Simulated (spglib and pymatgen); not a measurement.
**Ba₃Sb₄O: a form to analyse**

Ba3Sb4O: monoclinic, a = 7.0959 Å, b = 13.0362 Å, c = 13.1080 Å, α = 90.00°, β = 112.36°, γ = 90.00°.

Task: Compute d for (-1 3 2) and (201) and their interplanar angle.

Result: d(-1 3 2) = 3.445 Å, d(201) = 2.901 Å, angle between normals 100.6°; both lie in the zone [3 5 -6].

Task: Compute d for (2 -2 1) and (-2 2 3) and their interplanar angle.

Result: d(2 -2 1) = 2.650 Å, d(-2 2 3) = 2.883 Å, angle between normals 126.0°; both lie in the zone [-1 -1 0].

Task: Give the spacings of the planes (-1 3 0) and (-1 3 -2) and the angle between them.

Result: d(-1 3 0) = 3.623 Å, d(-1 3 -2) = 2.857 Å, angle between normals 27.4°; both lie in the zone [-3 -1 0].

The structure is the DFT-relaxed one (GGA, GGA+U or r2SCAN) of Materials Project entry mp-555414. By spglib and pymatgen, symprec 0.01 Å.
